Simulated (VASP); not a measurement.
# Band-edge properties of K2Pt (Fm-3m), part 5 of 8

The runs below take K2Pt at its given cell and follow the band edges through several levels. The start is a computed cell from the Materials Project.

VASP 6.6.1, plane waves and PAW; the level of theory is named at each step.

So far, least gap on mesh and path (eV): step 3 (bands on a dense mesh, PBEsol) 1.33; step 5 (bands with spin-orbit coupling, PBEsol, spin-orbit coupling) 0.915.

## (7) Dielectric tensor, Born charges and zone-centre modes (continued)

Level of this step: PBEsol; plane waves and PAW (K_sv, Pt) (VASP).

Parts of OUTCAR (step 7):

```text
   k-points           NKPTS =     47   k-points in BZ     NKDIM =     47   number of bands    NBANDS=     20

   NELECT =      28.0000    total number of electrons

  Total       -0.3368564     -0.3368564     -0.3368564     -0.0000000      0.0000000     -0.0000000
  in kB       -4.9905200     -4.9905200     -4.9905200     -0.0000000      0.0000000     -0.0000000
  external PRESSURE =      -4.9905200 kB  Pullay stress =       0.0000000 kB

 POSITION                                       TOTAL-FORCE (eV/Angst)
 -----------------------------------------------------------------------------------
      5.67219      5.67219      5.67219        -0.000000     -0.000000     -0.000000
      1.89073      1.89073      1.89073         0.000000      0.000000      0.000000
      0.00000      0.00000      0.00000        -0.000000     -0.000000     -0.000000
 -----------------------------------------------------------------------------------
    total drift:                                0.000000      0.000000      0.000000

 MACROSCOPIC STATIC DIELECTRIC TENSOR (including local field effects in DFT)
 ------------------------------------------------------
           4.979315     0.000000     0.000000
          -0.000000     4.979315     0.000000
           0.000000    -0.000000     4.979315
 ------------------------------------------------------

 PIEZOELECTRIC TENSOR (including local field effects)  for field in x, y, z        (C/m^2)
          XX          YY          ZZ          XY          YZ          ZX
  --------------------------------------------------------------------------------
  x     0.00000     0.00000     0.00000     0.00000     0.00000     0.00000
  y     0.00000     0.00000     0.00000     0.00000     0.00000     0.00000
  z     0.00000     0.00000     0.00000     0.00000     0.00000     0.00000

 BORN EFFECTIVE CHARGES (including local field effects) (in |e|, cummulative output)
 ---------------------------------------------------------------------------------
 ion    1
    1     0.96402     0.00000    -0.00000
    2    -0.00000     0.96402     0.00000
    3     0.00000    -0.00000     0.96402
 ion    2
    1     0.96402     0.00000    -0.00000
    2    -0.00000     0.96402     0.00000
    3     0.00000    -0.00000     0.96402
 ion    3
    1    -1.92804    -0.00000     0.00000
    2    -0.00000    -1.92804    -0.00000
    3     0.00000    -0.00000    -1.92804

 Eigenvectors and eigenvalues of the dynamical matrix
 ----------------------------------------------------

   1 f  =    3.425049 THz    21.520215 2PiTHz  114.247322 cm-1    14.164856 meV
             X         Y         Z           dx          dy          dz
      5.672194  5.672194  5.672194    -0.084843   -0.492749    0.500000
      1.890732  1.890732  1.890732     0.084843    0.492749   -0.500000
      0.000000  0.000000  0.000000     0.000000    0.000000    0.000000

   2 f  =    3.425049 THz    21.520215 2PiTHz  114.247322 cm-1    14.164856 meV
             X         Y         Z           dx          dy          dz
      5.672194  5.672194  5.672194     0.696852   -0.119986   -0.000000
      1.890732  1.890732  1.890732    -0.696852    0.119986    0.000000
      0.000000  0.000000  0.000000     0.000000    0.000000    0.000000

   3 f  =    3.425049 THz    21.520215 2PiTHz  114.247322 cm-1    14.164856 meV
             X         Y         Z           dx          dy          dz
      5.672194  5.672194  5.672194    -0.084843   -0.492749   -0.500000
      1.890732  1.890732  1.890732     0.084843    0.492749    0.500000
      0.000000  0.000000  0.000000    -0.000000   -0.000000    0.000000

   4 f  =    2.638738 THz    16.579677 2PiTHz   88.018813 cm-1    10.912937 meV
             X         Y         Z           dx          dy          dz
      5.672194  5.672194  5.672194    -0.471156   -0.368635   -0.000000
      1.890732  1.890732  1.890732    -0.471156   -0.368635    0.000000
      0.000000  0.000000  0.000000     0.419894    0.328527    0.000000

   5 f  =    2.638738 THz    16.579677 2PiTHz   88.018813 cm-1    10.912937 meV
             X         Y         Z           dx          dy          dz
      5.672194  5.672194  5.672194     0.000000   -0.000000    0.598230
      1.890732  1.890732  1.890732     0.000000   -0.000000    0.598230
      0.000000  0.000000  0.000000     0.000000   -0.000000   -0.533143

   6 f  =    2.638738 THz    16.579677 2PiTHz   88.018813 cm-1    10.912937 meV
             X         Y         Z           dx          dy          dz
      5.672194  5.672194  5.672194     0.368635   -0.471156   -0.000000
      1.890732  1.890732  1.890732     0.368635   -0.471156   -0.000000
      0.000000  0.000000  0.000000    -0.328527    0.419894    0.000000

   7 f/i=    0.005557 THz     0.034919 2PiTHz    0.185378 cm-1     0.022984 meV
             X         Y         Z           dx          dy          dz
      5.672194  5.672194  5.672194     0.221079   -0.294996    0.078881
      1.890732  1.890732  1.890732     0.221079   -0.294996    0.078881
      0.000000  0.000000  0.000000     0.496138   -0.662019    0.177023

   8 f/i=    0.005557 THz     0.034919 2PiTHz    0.185378 cm-1     0.022984 meV
             X         Y         Z           dx          dy          dz
      5.672194  5.672194  5.672194    -0.217037   -0.083297    0.296778
      1.890732  1.890732  1.890732    -0.217037   -0.083297    0.296778
      0.000000  0.000000  0.000000    -0.487068   -0.186932    0.666018

   9 f/i=    0.005557 THz     0.034919 2PiTHz    0.185378 cm-1     0.022984 meV
             X         Y         Z           dx          dy          dz
      5.672194  5.672194  5.672194     0.214801    0.219454    0.218681
      1.890732  1.890732  1.890732     0.214801    0.219454    0.218681
      0.000000  0.000000  0.000000     0.482049    0.492490    0.490756

 MACROSCOPIC STATIC DIELECTRIC TENSOR IONIC CONTRIBUTION
 ------------------------------------------------------
           3.925004     0.000000    -0.000000
           0.000000     3.925004    -0.000000
          -0.000000    -0.000000     3.925004
 ------------------------------------------------------

 ELASTIC MODULI CONTR FROM IONIC RELAXATION (kBar)
 Direction    XX          YY          ZZ          XY          YZ          ZX
 --------------------------------------------------------------------------------
 XX          -0.0000     -0.0000     -0.0000      0.0000      0.0000      0.0000
 YY          -0.0000     -0.0000     -0.0000      0.0000      0.0000      0.0000
 ZZ          -0.0000     -0.0000     -0.0000      0.0000      0.0000      0.0000
 XY           0.0000      0.0000      0.0000    -15.5872      0.0000      0.0000
 YZ           0.0000      0.0000      0.0000      0.0000    -15.5872      0.0000
 ZX           0.0000      0.0000      0.0000      0.0000      0.0000    -15.5872
 --------------------------------------------------------------------------------

 PIEZOELECTRIC TENSOR IONIC CONTR  for field in x, y, z        (C/m^2)
          XX          YY          ZZ          XY          YZ          ZX
  --------------------------------------------------------------------------------
  x     0.00000    -0.00000    -0.00000    -0.00000     0.00000    -0.00000
  y     0.00000    -0.00000     0.00000    -0.00000     0.00000     0.00000
  z    -0.00000    -0.00000     0.00000     0.00000    -0.00000     0.00000

[... 7 parts as in an earlier step ...]

[... 3 further parts left out ...]
```

Energies printed during the response cycles are not total energies of the cell.

Numbers from this step:

```yaml
bands: 20
irreducible_k_points: 47
pressure_of_the_cell: -0.4991 GPa
largest_force_of_the_cell: 0 eV/Å
fermi_energy: 0.3912 eV
```

Electronic dielectric tensor with local fields:

```
4.98 0.00 0.00
0.00 4.98 0.00
0.00 0.00 4.98
```

Ionic part of the static dielectric tensor:

```
3.92 0.00 0.00
0.00 3.92 0.00
0.00 0.00 3.92
```

Born effective charge (e), principal values of the symmetric part by kind of site:

```tsv
atom	atoms with these values	low	middle	high	mean
K1	2	0.96	0.96	0.96	0.96
Pt3	1	-1.93	-1.93	-1.93	-1.93
```

In full for Pt3:

```
-1.93  0.00  0.00
 0.00 -1.93  0.00
 0.00  0.00 -1.93
```

Lines of the infrared spectrum (strongest = 100):

```tsv
position (cm⁻¹)	lines merged	squared mode dipole, relative
88	3	100
114	3	0.0
```

Transverse limit, no LO-TO splitting. The modes at Γ (shares of kinetic energy by element, %):

```tsv
mode	frequency (cm⁻¹)	symmetry	IR	K %	Pt %
1	-0.2	acoustic	2.9e-7	28	72
2	-0.2	acoustic	2.9e-7	28	72
3	-0.2	acoustic	2.9e-7	28	72
4	88.0	T1u	0.067	72	28
5	88.0	T1u	0.067	72	28
6	88.0	T1u	0.067	72	28
7	114.2	T2g	0	100	0
8	114.2	T2g	0	100	0
9	114.2	T2g	0	100	0
```

Displacements in mode 6 (88.0 cm⁻¹), the largest set to 1:
```
K1  -1.00 -0.78  0.00
K2  -1.00 -0.78  0.00
Pt3  0.40  0.31  0.00
```

Displacements in mode 7 (114.2 cm⁻¹), the largest set to 1:
```
K1  -0.17 -0.99 -1.00
K2   0.17  0.99  1.00
Pt3  0.00  0.00  0.00
```

## (8) Bands on the mesh of the strain series

The unstrained gap is taken on the mesh of the strained cells, so that mesh errors cancel.

Input file INCAR:

```
SYSTEM = K2Pt
PREC = Accurate
ENCUT = 400
EDIFF = 1E-06
NELM = 100
ISMEAR = 0
SIGMA = 0.02
LREAL = .FALSE.
ALGO = Normal
GGA = PS
NBANDS = 27
LASPH = .TRUE.
LORBIT = 11
LWAVE = .FALSE.
LCHARG = .FALSE.
KPAR = 4
ISIF = 2
```

Input file POSCAR:

```
K2Pt
1.0
    0.0000000000      3.7814630000      3.7814630000
    3.7814630000      0.0000000000      3.7814630000
    3.7814630000      3.7814630000      0.0000000000
K Pt
2 1
Direct
    0.7500000000      0.7500000000      0.7500000000
    0.2500000000      0.2500000000      0.2500000000
    0.0000000000      0.0000000000      0.0000000000
```

Input file KPOINTS:

```
Automatic mesh
0
Gamma
6 6 6
0 0 0
```

Input file KPOINTS_OPT:

```
Line mode
16
Line-mode
Reciprocal
  0.00000000   0.00000000   0.00000000 GAMMA
  0.50000000   0.00000000   0.50000000 X

  0.50000000   0.00000000   0.50000000 X
  0.50000000   0.25000000   0.75000000 W

  0.50000000   0.25000000   0.75000000 W
  0.37500000   0.37500000   0.75000000 K

  0.37500000   0.37500000   0.75000000 K
  0.00000000   0.00000000   0.00000000 GAMMA

  0.00000000   0.00000000   0.00000000 GAMMA
  0.50000000   0.50000000   0.50000000 L

  0.50000000   0.50000000   0.50000000 L
  0.62500000   0.25000000   0.62500000 U

  0.62500000   0.25000000   0.62500000 U
  0.50000000   0.25000000   0.75000000 W

  0.50000000   0.25000000   0.75000000 W
  0.50000000   0.50000000   0.50000000 L

  0.50000000   0.50000000   0.50000000 L
  0.37500000   0.37500000   0.75000000 K

  0.62500000   0.25000000   0.62500000 U
  0.50000000   0.00000000   0.50000000 X
```

PAW data sets: K_sv and Pt (PBE family, release 64).

Run with:

```console
> mpirun -np 4 vasp_std
```

The log of the run:

```text
[... set-up lines as in an earlier step ...]
 entering main loop
       N       E                     dE             d eps       ncg     rms          rms(c)
DAV:   1     0.157271432538E+03    0.15727E+03   -0.10721E+04   880   0.737E+02
DAV:   2     0.592500110026E+00   -0.15668E+03   -0.14739E+03   984   0.236E+02
DAV:   3    -0.911469684510E+01   -0.97072E+01   -0.96381E+01  1501   0.431E+01
DAV:   4    -0.939254384631E+01   -0.27785E+00   -0.27746E+00  1181   0.634E+00
DAV:   5    -0.940255838673E+01   -0.10015E-01   -0.10014E-01  1300   0.868E-01    0.545E+00
DAV:   6    -0.886241695230E+01    0.54014E+00   -0.14405E+00  1030   0.448E+00    0.535E+00
DAV:   7    -0.879742309512E+01    0.64994E-01   -0.18513E-01  1325   0.183E+00    0.313E+00
DAV:   8    -0.876708901132E+01    0.30334E-01   -0.77218E-02  1066   0.133E+00    0.407E-01
DAV:   9    -0.876959158503E+01   -0.25026E-02   -0.81371E-03  1184   0.346E-01    0.195E-01
DAV:  10    -0.877064272048E+01   -0.10511E-02   -0.74475E-04   951   0.120E-01    0.721E-02
DAV:  11    -0.877120631419E+01   -0.56359E-03   -0.56913E-04  1008   0.874E-02    0.295E-02
DAV:  12    -0.877124188710E+01   -0.35573E-04   -0.40674E-05  1181   0.228E-02    0.132E-02
DAV:  13    -0.877125036247E+01   -0.84754E-05   -0.15585E-05   936   0.122E-02    0.291E-03
DAV:  14    -0.877125026448E+01    0.97990E-07   -0.14834E-06  1096   0.424E-03
   1 F= -.87712503E+01 E0= -.87712503E+01  d E =-.395721E-43
 Start KPOINTS_OPT (optional k-point list driver)
k-point batch [1-16\160]
       N       E                     dE             ncg
DAV:   1    -0.176252968623E+04   -0.74044E+04      880
DAV:   2    -0.420130529822E+04   -0.24388E+04      998
DAV:   3    -0.436126986554E+04   -0.15996E+03     1514
DAV:   4    -0.436831157297E+04   -0.70417E+01     1205
DAV:   5    -0.436855749878E+04   -0.24593E+00     1335
DAV:   6    -0.436855957179E+04   -0.20730E-02     1136
DAV:   7    -0.436855962164E+04   -0.49849E-04     1356
DAV:   8    -0.436855962245E+04   -0.80610E-06      896
[...]
k-point batch [145-160\160]
       N       E                     dE             ncg
DAV:   1    -0.167433044411E+04   -0.12674E+05      888
DAV:   2    -0.419037097314E+04   -0.25160E+04     1024
DAV:   3    -0.434237826953E+04   -0.15201E+03     1640
DAV:   4    -0.434540389250E+04   -0.30256E+01     1088
DAV:   5    -0.434553064288E+04   -0.12675E+00     1349
DAV:   6    -0.434553150383E+04   -0.86094E-03     1120
DAV:   7    -0.434553153003E+04   -0.26200E-04     1333
DAV:   8    -0.434553153033E+04   -0.30898E-06      880
```

Wall time 2.4 min (4 MPI ranks of AMD EPYC 7571, shared host); peak memory 0.85 GiB.

From OUTCAR (step 8):

```text
   k-points           NKPTS =     16   k-points in BZ     NKDIM =     16   number of bands    NBANDS=     27

   NELECT =      28.0000    total number of electrons

 E-fermi :   0.4576

 k-point     1 :       0.0000    0.0000    0.0000
  band No.  band energies     occupation
    ...
     10       0.0699      2.00000
     11       0.0699      2.00000
     12       0.2050      2.00000
     13       0.2050      2.00000
     14       0.2050      2.00000
     15       3.7700      0.00000
     16       3.7700      0.00000
     17       3.7700      0.00000
     18       5.7744      0.00000
     19       6.1594      0.00000
    ...

  Total       -0.3397870     -0.3397870     -0.3397870      0.0000000     -0.0000000     -0.0000000
  in kB       -5.0339373     -5.0339373     -5.0339373      0.0000000     -0.0000000     -0.0000000
  external PRESSURE =      -5.0339373 kB  Pullay stress =       0.0000000 kB

 POSITION                                       TOTAL-FORCE (eV/Angst)
 -----------------------------------------------------------------------------------
      5.67219      5.67219      5.67219        -0.000000     -0.000000      0.000000
      1.89073      1.89073      1.89073         0.000000      0.000000     -0.000000
      0.00000      0.00000      0.00000         0.000000      0.000000     -0.000000
 -----------------------------------------------------------------------------------
    total drift:                                0.000000      0.000000      0.000000

  FREE ENERGIE OF THE ION-ELECTRON SYSTEM (eV)
  ---------------------------------------------------
  free  energy   TOTEN  =        -8.7712502645 eV

  energy  without entropy=       -8.7712502645  energy(sigma->0) =       -8.77125026

[... 8 parts as in an earlier step ...]

[... 8 further parts left out ...]
```

Numbers from this step:

| Item | Value |
| --- | --- |
| SCF cycles | 14 |
| bands | 27 |
| irreducible k-points | 16 |
| free energy (TOTEN) | -8.771 eV |
| Fermi energy | 0.4576 eV |
| pressure | -0.5034 GPa |
| least gap on mesh and path | 1.332 eV |
| least direct gap on mesh and path | 1.402 eV |

The electronic bands at the labelled points (eV, zero at the valence-band top; v1 is the highest filled band, c1 the lowest empty one):

```tsv
point	v4	v3	v2	v1	c1	c2	c3	c4
Γ	-0.20	-0.06	-0.06	-0.06	3.50	3.50	3.50	5.51
0.47 of the way	-0.17	-0.11	-0.06	-0.06	2.35	3.79	3.79	5.24
X	-0.34	-0.06	-0.06	0.00	1.57	3.74	4.15	4.15
0.47 of the way	-0.31	-0.11	-0.05	-0.02	1.82	3.40	3.61	4.63
W	-0.23	-0.23	-0.06	-0.05	2.60	2.60	3.19	5.07
0.47 of the way	-0.26	-0.18	-0.06	-0.06	2.26	2.76	3.54	4.90
K	-0.27	-0.14	-0.07	-0.05	2.11	2.74	4.20	4.41
0.47 of the way	-0.16	-0.16	-0.08	-0.08	2.16	3.46	4.00	5.52
Γ	-0.20	-0.06	-0.06	-0.06	3.50	3.50	3.50	5.51
0.47 of the way	-0.17	-0.12	-0.07	-0.07	2.39	3.77	3.77	5.88
L	-0.15	-0.14	-0.07	-0.07	1.33	4.15	4.15	6.08
0.53 of the way	-0.18	-0.14	-0.11	-0.07	1.74	3.30	4.18	4.92
U	-0.27	-0.14	-0.07	-0.05	2.11	2.74	4.20	4.41
0.53 of the way	-0.26	-0.18	-0.06	-0.06	2.26	2.76	3.54	4.90
W	-0.23	-0.23	-0.06	-0.05	2.60	2.60	3.19	5.07
0.47 of the way	-0.18	-0.18	-0.10	-0.06	1.86	3.19	3.96	4.98
L	-0.15	-0.14	-0.07	-0.07	1.33	4.15	4.15	6.08
0.47 of the way	-0.17	-0.14	-0.12	-0.07	1.66	3.45	4.18	5.04
K	-0.27	-0.14	-0.07	-0.05	2.11	2.74	4.20	4.41
jump to U	-0.27	-0.14	-0.07	-0.05	2.11	2.74	4.20	4.41
0.47 of the way	-0.32	-0.09	-0.06	-0.02	1.73	3.33	4.17	4.24
X	-0.34	-0.06	-0.06	0.00	1.57	3.74	4.15	4.15
```

Of the projections kept (K, Pt), the largest for each band there; the rest of the weight can lie on other orbitals:

```tsv
point	v4	v3	v2	v1	c1	c2	c3	c4
Γ	Pt 0.99	Pt 0.98	Pt 0.98	Pt 0.98	K 0.53	K 0.53	K 0.53	Pt 0.95
X	Pt 0.98	Pt 0.98	Pt 0.98	Pt 1.00	Pt 0.51	Pt 0.64	Pt 0.61	Pt 0.61
W	Pt 0.98	Pt 0.98	Pt 1.00	Pt 0.98	Pt 0.60	Pt 0.60	Pt 0.67	K 0.52
K	Pt 0.98	Pt 0.98	Pt 0.98	Pt 1.00	Pt 0.58	Pt 0.66	Pt 0.59	Pt 0.51
Γ	Pt 0.99	Pt 0.98	Pt 0.98	Pt 0.98	K 0.53	K 0.53	K 0.53	Pt 0.95
L	Pt 0.99	Pt 0.98	Pt 0.98	Pt 0.98	K 0.54	Pt 0.52	Pt 0.52	K 0.78
```

The value for the least gap on mesh and path stays at 1.33 eV, as in step 3 (changed since: k-mesh 6×6×6 and points per path segment 16).

(Continued in part 6 of 8.)

[Lines on the potential files, build, host, timing and source positions are cut from VASP's logs without a mark.]

[Logs are printed without paths, hosts, clocks, repeated set-up lines and the standing remarks that a program may print on its own settings, such as how far it seeks lower states.]

[Hosts, paths, dates, database ids (printed as entryN), source tags and the programs' standing remarks are cut or masked in the printed files.]

[In band tables of VASP the shares of atoms and orbitals are scaled to a sum of 1 inside the atoms' spheres.]

[Gaps and slopes under strain along one axis are those of the sampled path and mesh points; where strain splits equal valleys, another of them can be the edge.]
